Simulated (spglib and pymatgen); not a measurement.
**ZrCuGeAs: a form to analyse**

A powder of ZrCuGeAs is tetragonal.

Simulated powder pattern, Cu Kα, λ = 1.54184 Å (kinematic, ideal powder, no thermal factors, no anomalous dispersion; the 18 strongest lines at most, above 1 %, up to 2θ = 90°):

```json
[
 {"2θ (°)": "30.37", "I/Imax (%)": "21"},
 {"2θ (°)": "36.98", "I/Imax (%)": "8.0"},
 {"2θ (°)": "37.33", "I/Imax (%)": "14"},
 {"2θ (°)": "39.03", "I/Imax (%)": "100"},
 {"2θ (°)": "44.83", "I/Imax (%)": "13"},
 {"2θ (°)": "49.00", "I/Imax (%)": "33"},
 {"2θ (°)": "51.45", "I/Imax (%)": "4.9"},
 {"2θ (°)": "53.56", "I/Imax (%)": "8.0"},
 {"2θ (°)": "58.74", "I/Imax (%)": "6.2"},
 {"2θ (°)": "62.94", "I/Imax (%)": "3.3"},
 {"2θ (°)": "63.17", "I/Imax (%)": "11"},
 {"2θ (°)": "68.45", "I/Imax (%)": "3.8"},
 {"2θ (°)": "68.57", "I/Imax (%)": "7.4"},
 {"2θ (°)": "71.81", "I/Imax (%)": "10"},
 {"2θ (°)": "75.52", "I/Imax (%)": "5.7"},
 {"2θ (°)": "78.74", "I/Imax (%)": "3.9"},
 {"2θ (°)": "83.84", "I/Imax (%)": "5.0"},
 {"2θ (°)": "84.89", "I/Imax (%)": "20"}
]
```

Assign Miller indices and find the cell.

Centring P, a = b = 3.718 Å, c = 9.636 Å, α = β = γ = 90.00°. Lines: 30.37° (102), 36.98° (103), 37.33° (004), 39.03° (112), 44.83° (104), 49.00° (200), 51.45° (114), 53.56° (105), 58.74° (212), 62.94° (213), 63.17° (204), 68.45° (116), 68.57° (214), 71.81° (220), 75.52° (215), 78.74° (206), 83.84° (224), 84.89° (312). The structure behind the pattern has space group P4/nmm, origin choice 1 (No. 129); the lines alone need not fix it.

Coordinates from mp-1078698 of the Materials Project (computed, not measured). Worked out with spglib and pymatgen to 0.01 Å.
